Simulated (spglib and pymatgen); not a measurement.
Space group Pnma (No. 62); a = 18.3343 Å, b = 4.5291 Å, c = 7.3256 Å, α = 90.00°, β = 90.00°, γ = 90.00°

| atom | site | symmetry | x | y | z |
|---|---|---|---|---|---|
| Ce | 4c | .m. | 0.1420 | 0.7500 | 0.4599 |
| In | 4c | .m. | 0.1912 | 0.2500 | 0.7537 |
| In | 4c | .m. | 0.4294 | 0.2500 | 0.4884 |
| In | 4c | .m. | 0.1860 | 0.2500 | 0.1551 |
| In | 4c | .m. | 0.0334 | 0.2500 | 0.6462 |
| Pd | 4c | .m. | 0.0429 | 0.2500 | 0.2614 |
| Pd | 4c | .m. | 0.2776 | 0.2500 | 0.4512 |

Decompose the zone-centre vibrations into irreducible representations and say which are IR or Raman active.

Point group mmm, 28 atoms in the primitive cell, 84 modes. Γ = 14Ag + 7B1g + 14B2g + 7B3g + 7Au + 14B1u + 7B2u + 14B3u. Acoustic: B1u + B2u + B3u. IR active: 13B1u + 6B2u + 13B3u. Raman active: 14Ag + 7B1g + 14B2g + 7B3g. Silent: 7Au. (Labels as in phonopy's character tables, standard setting.)

Structure: Materials Project mp-641911, relaxed with DFT. (spglib and pymatgen; tolerance 0.01 Å.)
